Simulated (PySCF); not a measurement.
Gas-phase reaction: 2 BH2F + F2 = 2 BF2 + 4 H

Energies from PySCF, thermal terms from the rigid-rotor harmonic-oscillator model, ideal gas at 1 bar. † marks an energy on the PBE0/def2-TZVP geometry and frequencies; other levels use their own. CCSD(T) freezes the core. 6-31G* has spherical d functions here. Open shells (unrestricted): BF2 (multiplicity 2), H (multiplicity 2); the rest are closed-shell singlets. B3LYP is the form with VWN-RPA correlation. BH2F: computed as isolated molecules; such fragments, hydroxides, amides, oligomers or adducts are transient or little studied in the gas. CCSD(T) isn't extrapolated to the basis-set limit; its ΔH°(298 K) is 451.9 kJ in def2-SVP and 486.6 kJ in def2-TZVPP. The harmonic model lacks anharmonicity and excited electronic states, which grow with temperature; levels with a mode under 35 cm⁻¹ are left out.

ΔH° and ΔS° at 298 K: B3LYP/6-31G* 524 kJ, 305 J/K; B3LYP/def2-TZVP† 495 kJ, 305 J/K; CCSD(T)/def2-TZVPP† 487 kJ, 305 J/K; M06-2X/def2-TZVP† 440 kJ, 305 J/K.

Question: With the heat capacities included, give log10 K (1 bar) at 500, 600, 800, 1600, 1800 K from B3LYP/6-31G*, B3LYP/def2-TZVP†, CCSD(T)/def2-TZVPP†, M06-2X/def2-TZVP†.

Answer: 
| T (K) | B3LYP/6-31G* | B3LYP/def2-TZVP† | CCSD(T)/def2-TZVPP† | M06-2X/def2-TZVP† |
|---|---|---|---|---|
| 500 | -38.5 | -35.5 | -34.6 | -29.7 |
| 600 | -29.2 | -26.6 | -25.9 | -21.8 |
| 800 | -17.4 | -15.5 | -14.9 | -11.9 |
| 1600 | 0.7 | 1.7 | 1.9 | 3.5 |
| 1800 | 2.8 | 3.6 | 3.8 | 5.2 |
